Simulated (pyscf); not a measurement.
# Four-centre exchange: H₃Ge–CH₂–GeH₃ + hydrogen chloride (HCl) → Cl–GeH₃ + H₃C–GeH₃

Gas phase, singlet surface, charge 0. Bonds broken: Ge1–C2, Cl12–H13. Bonds formed: Ge1–Cl12, C2–H13. PySCF, gas phase, ωB97X-D3(BJ)/def2-SVP geometries.

Transition state (Å):

```xyz
13

Ge    -0.2697    -0.6868    -0.7677
C     -0.0759     0.5499     1.0864
Ge    -1.8245     1.4652     1.0155
H     -1.6212    -1.1451    -0.1384
H      0.6370    -1.9086    -0.7594
H     -0.6335     0.0829    -2.0265
H     -0.0627    -0.3034     1.7796
H      0.6219     1.2976     1.5090
H     -2.2235     1.7176    -0.4433
H     -2.8630     0.5694     1.6982
H     -1.7013     2.8007     1.7603
Cl     2.0458     0.6037    -1.0788
H      0.8094     0.5428     0.2246
```

One imaginary mode, 597i cm⁻¹; descent along it reached the two sides named.

| bond | change | reactant side (Å) | saddle | product side |
|---|---|---|---|---|
| Ge1–C2 | breaks | 1.950 | 2.237 | 4.1 |
| Cl12–H13 | breaks | 1.283 | 1.798 | 2.9 |
| Ge1–Cl12 | forms | 3.7 | 2.7 | 2.167 |
| C2–H13 | forms | 3.6 | 1.236 | 1.099 |

Electronic energies relative to the separated reactants (kcal/mol):

| level | barrier | reaction energy | reverse barrier |
|---|---|---|---|
| ωB97X-D3(BJ)/def2-TZVP | 39.8 | -20.7 | 60.5 |
| PBE/def2-TZVP | 36.5 | -21.4 | 57.8 |
| r²SCAN/def2-TZVP | 37.5 | -21.6 | 59.1 |
| B3LYP-D3(BJ)/def2-TZVP | 39.5 | -21.6 | 61.0 |
| PBE0-D3(BJ)/def2-TZVP | 37.4 | -20.7 | 58.0 |
| M06-2X/def2-TZVP | 37.7 | -22.8 | 60.5 |
| ωB97M-D3(BJ)/def2-TZVP | 41.0 | -21.1 | 62.0 |
| HF/def2-TZVP | 56.7 | -25.6 | 82.4 |

With ωB97M-D3(BJ)/def2-TZVP energies and thermal terms (ideal gas, 1 atm, RRHO with modes under 100 cm⁻¹ raised to 100, one conformer, R ln 2 for chiral ones without a mode under 150 cm⁻¹), in kcal/mol:

```json
[
 {"T (K)": "298", "ΔH‡": "40.7", "ΔG‡": "51.1", "ΔH": "-19.4", "ΔG": "-19.9"},
 {"T (K)": "600", "ΔH‡": "40.6", "ΔG‡": "61.7", "ΔH": "-20.2", "ΔG": "-20.0"},
 {"T (K)": "900", "ΔH‡": "40.9", "ΔG‡": "72.1", "ΔH": "-20.8", "ΔG": "-19.7"},
 {"T (K)": "1200", "ΔH‡": "41.2", "ΔG‡": "82.5", "ΔH": "-21.3", "ΔG": "-19.3"}
]
```

This is the saddle that the search found; another between the same sides may lie lower. Elements up to Kr have no core potential and no relativistic terms here.
